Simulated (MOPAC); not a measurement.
Job for MOPAC: PM6 on SiB-, 2S+1 = 3, a spin state set in the input, which need not be the lowest, a point of a bond scan (R = 1.966 Å). Charge -1.

```
PM6 1SCF PRECISE CHARGE=-1 UHF MS=1 THREADS=1
BSi

B      0.00000000 1     0.00000000 1     0.00000000 1
Si     0.00000000 1     0.00000000 1     1.96553600 1
```

It printed:

```
*******************************************************************************
 **                                                                           **
 **                              MOPAC v23.2.5                                **
 **                                                                           **
 *******************************************************************************
 ** MOPAC's Digital Object Identifier: https://doi.org/10.5281/zenodo.6511958 **
 **                                                                           **
 ** Please cite the open-source release paper for use of this MOPAC version:  **
 ** J. E. Moussa and J. J. P. Stewart (2026)                                  **
 ** MOPAC: An open-source semiempirical molecular orbital program             **
 ** J. Open Source Softw., 11(119), 8025, https://doi.org/10.21105/joss.08025 **
 *******************************************************************************

                              PM6 CALCULATION RESULTS

 *******************************************************************************
 *  PM6        - The PM6 Hamiltonian to be used
 *  UHF        - UNRESTRICTED HARTREE-FOCK CALCULATION
 *
 *
 *
 *                 CHARGE ON SYSTEM = -1
 *
 *
 *
 *  MS=        - IN MECI, MAGNETIC COMPONENT OF SPIN =  1.0
 *  PRECISE    - TIGHTER CRITERIA TO BE USED
 *  1SCF       - DO 1 SCF AND THEN STOP
 *  THREADS=1  - MULTI-THREADING NOT USED
 *  T=         - A TIME OF 172800.0 SECONDS REQUESTED
 *  DUMP=N     - RESTART FILE WRITTEN EVERY 7200.0 SECONDS REQUESTED
 *******************************************************************************
PM6 1SCF PRECISE CHARGE=-1 UHF MS=1 THREADS=1
 BSi

   ATOM   CHEMICAL          X               Y               Z
  NUMBER   SYMBOL      (ANGSTROMS)     (ANGSTROMS)     (ANGSTROMS)

     1       B          0.00000000  *   0.00000000  *   0.00000000  *
     2      Si          0.00000000  *   0.00000000  *   1.96553600  *



          CARTESIAN COORDINATES

    NO.       ATOM           X           Y           Z

     1         B          0.0000      0.0000      0.0000
     2        Si          0.0000      0.0000      1.9655

 General Reference for PM6:
 "Optimization of Parameters for Semiempirical Methods V: Modification of NDDO Approximations
 and Application to 70 Elements", J. J. P. Stewart, J. Mol. Mod., 13, 1173-1213 (2007)
 URL: https://link.springer.com/article/10.1007/s00894-007-0233-4

           Empirical Formula: B Si  =     2 atoms



      MOLECULAR POINT GROUP   :   C*v


          UHF CALCULATION, NO. OF ALPHA ELECTRONS =    5
                           NO. OF BETA  ELECTRONS =    3

 -------------------------------------------------------------------------------
 PM6 1SCF PRECISE CHARGE=-1 UHF MS=1 THREADS=1
 BSi



     1SCF WAS SPECIFIED, SO BFGS WAS NOT USED
     SCF FIELD WAS ACHIEVED


                              PM6 CALCULATION
                                                       MOPAC v23.2.5 Linux




          FINAL HEAT OF FORMATION =        141.45040 KCAL/MOL =     591.82849 KJ/MOL


          COSMO AREA              =         92.63 SQUARE ANGSTROMS
          COSMO VOLUME            =         80.40 CUBIC ANGSTROMS

          IONIZATION POTENTIAL    =          2.205460 EV
          ALPHA SOMO LUMO (EV)    =         -2.554  3.816
          BETA  SOMO LUMO (EV)    =         -2.205  2.367
          NO. OF ALPHA ELECTRONS  =          5
          NO. OF BETA  ELECTRONS  =          3
          MOLECULAR WEIGHT        =         38.8955         POINT GROUP:  C*v

          MOLECULAR DIMENSIONS (Angstroms)

            Atom       Atom       Distance
           Si     2    B     1     1.96554
           Si     2    B     1     0.00000
            B     1   Si     2     0.00000


          SCF CALCULATIONS        =          1





   ATOM   CHEMICAL          X               Y               Z
  NUMBER   SYMBOL      (ANGSTROMS)     (ANGSTROMS)     (ANGSTROMS)

     1       B          0.00000000  *   0.00000000  *   0.00000000  *
     2      Si          0.00000000  *   0.00000000  *   1.96553600  *

                             CARTESIAN COORDINATES

   1    B        0.000000000     0.000000000     0.000000000
   2   Si        0.000000000     0.000000000     1.965536000


           Empirical Formula: B Si  =     2 atoms



      MOLECULAR POINT GROUP   :   C*v


          ALPHA EIGENVALUES
 -12.41300  -7.30752  -2.96161  -2.89122  -2.55381   3.81630   4.06912   4.81215
   8.55742   8.60318   8.65194   8.82478   9.05373


           BETA EIGENVALUES
 -10.86060  -5.66974  -2.20546   2.36713   2.55740   4.54287   4.71070   5.41323
   8.95723   8.95774   9.00052   9.07564   9.31044


              NET ATOMIC CHARGES AND DIPOLE CONTRIBUTIONS

  ATOM NO.   TYPE          CHARGE      No. of ELECS.   s-Pop       p-Pop       d-Pop
    1          B           0.246185        2.7538     1.81233     0.94148
    2         Si          -1.246185        5.2462     1.88793     3.31125     0.04701
 DIPOLE           X         Y         Z       TOTAL
 POINT-CHG.     0.000     0.000    -4.948     4.948
 HYBRID        -0.000    -0.000     1.686     1.686
 SUM           -0.000    -0.000    -3.263     3.263


          ATOMIC ORBITAL ELECTRON POPULATIONS

     Atom    s        px        py        pz      x^2-y^2     xz        z^2       yz        xy
    1  B   1.81233   0.34055   0.17206   0.42888
    2 Si   1.88793   1.64479   0.82035   0.84611   0.00004   0.01466   0.02471   0.00759   0.00000


                    (SZ)    =    1.000000
                    (S**2)  =    2.013227


          ATOMIC ORBITAL SPIN POPULATIONS

    Atom   Total    s     px     py     pz   x^2-y^2  xz     z^2    yz     xy
         Atomic
    1  B  0.5769  0.056  0.039  0.172  0.310
    2 Si  1.4231  0.007 -0.040  0.820  0.621 -0.000  0.002  0.006  0.008 -0.000

 **********************
 *                    *
 * JOB ENDED NORMALLY *
 *                    *
 **********************




 == MOPAC DONE ==
```

The run finished.

Cost: roughly 0.020 core-seconds.
